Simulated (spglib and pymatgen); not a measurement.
Film: Cs2CoS2, Ibam (No. 72), a = 7.3930 Å, b = 13.9091 Å, c = 6.2532 Å, α = β = γ = 90.00°.

Substrate: MgO, Fm-3m (No. 225), a = b = c = 4.1940 Å, α = β = γ = 90.00°; face (110).

Task: Find a small coincidence cell for low-index faces of Cs2CoS2 on MgO (110), and its misfit.

Result: One answer among several that fit: lattice matching after Zur and McGill, cells up to 250 Å², about 3 % in length and 1 % in angle, strain as put on the film; geometry alone, chemistry at the interface ignored.

```json
[
 {"film face": "(100)", "film meshes": "none", "substrate meshes": "–", "area (Å²)": "–", "side 1 (Å)": "–", "side 2 (Å)": "–", "angle (°)": "–", "strain 1 (%)": "–", "strain 2 (%)": "–"},
 {"film face": "(010)", "film meshes": "4", "substrate meshes": "15", "area (Å²)": "186.6", "side 1 (Å)": "12.58", "side 2 (Å)": "14.83", "angle (°)": "90.0", "strain 1 (%)": "+0.6", "strain 2 (%)": "+0.3"},
 {"film face": "(001)", "film meshes": "none", "substrate meshes": "–", "area (Å²)": "–", "side 1 (Å)": "–", "side 2 (Å)": "–", "angle (°)": "–", "strain 1 (%)": "–", "strain 2 (%)": "–"},
 {"film face": "(110)", "film meshes": "none", "substrate meshes": "–", "area (Å²)": "–", "side 1 (Å)": "–", "side 2 (Å)": "–", "angle (°)": "–", "strain 1 (%)": "–", "strain 2 (%)": "–"}
]
```

MgO: Coordinates from mp-1265 of the Materials Project (computed, not measured).

The structure is the DFT-relaxed one (GGA, GGA+U or r2SCAN) of Materials Project entry mp-561830. Analysis: spglib and pymatgen, 0.01 Å.
